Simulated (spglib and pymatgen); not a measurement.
Space group P-1 (No. 2); a = 9.0453 Å, b = 9.1603 Å, c = 19.6641 Å, α = 94.29°, β = 94.81°, γ = 119.45°

| atom | site | symmetry | x | y | z |
|---|---|---|---|---|---|
| K | 2i | 1 | 0.2854 | 0.1545 | 0.8027 |
| K | 2i | 1 | 0.0396 | 0.2346 | 0.3040 |
| K | 2i | 1 | 0.5508 | 0.0177 | 0.6949 |
| K | 2i | 1 | 0.3646 | 0.2567 | 0.1941 |
| K | 2i | 1 | 0.0282 | 0.8360 | 0.0658 |
| K | 2i | 1 | 0.1103 | 0.5904 | 0.1965 |
| K | 2i | 1 | 0.3709 | 0.1317 | 0.9977 |
| K | 2i | 1 | 0.8297 | 0.0138 | 0.5662 |
| K | 2i | 1 | 0.2373 | 0.3723 | 0.5016 |
| K | 2i | 1 | 0.2054 | 0.4207 | 0.6965 |
| K | 2i | 1 | 0.7487 | 0.2595 | 0.4470 |
| K | 2i | 1 | 0.2961 | 0.5281 | 0.0537 |
| In | 2i | 1 | 0.7133 | 0.2155 | 0.1248 |
| In | 2i | 1 | 0.4548 | 0.6318 | 0.3757 |
| As | 2i | 1 | 0.1609 | 0.6246 | 0.3795 |
| As | 2i | 1 | 0.4216 | 0.9322 | 0.1306 |
| As | 2i | 1 | 0.2424 | 0.0932 | 0.6177 |
| As | 2i | 1 | 0.4443 | 0.3368 | 0.3708 |
| As | 2i | 1 | 0.9872 | 0.1873 | 0.1181 |
| As | 2i | 1 | 0.7048 | 0.4981 | 0.1189 |

Primitive lattice vectors (Å):
```
 9.0453   0.0000   0.0000
-4.5042   7.9764   0.0000
-1.6472  -2.6190  19.4192
```

### Question
Compute the reciprocal basis b1, b2, b3 (a_i·b_j = 2π δ_ij).

### Answer
rows in 1/Å:
```
0.6946  0.3923  0.1118
0.0000  0.7877  0.1062
0.0000  0.0000  0.3236
```

Zone volume 0.1770 Å⁻³.

### Question
Reduce the Γ-centred 3×3×2 Monkhorst–Pack mesh by symmetry and time reversal: how many points are left?

### Answer
10 of 18.

The structure is the DFT-relaxed one (GGA, GGA+U or r2SCAN) of Materials Project entry mp-1226185. By spglib and pymatgen, symprec 0.01 Å.
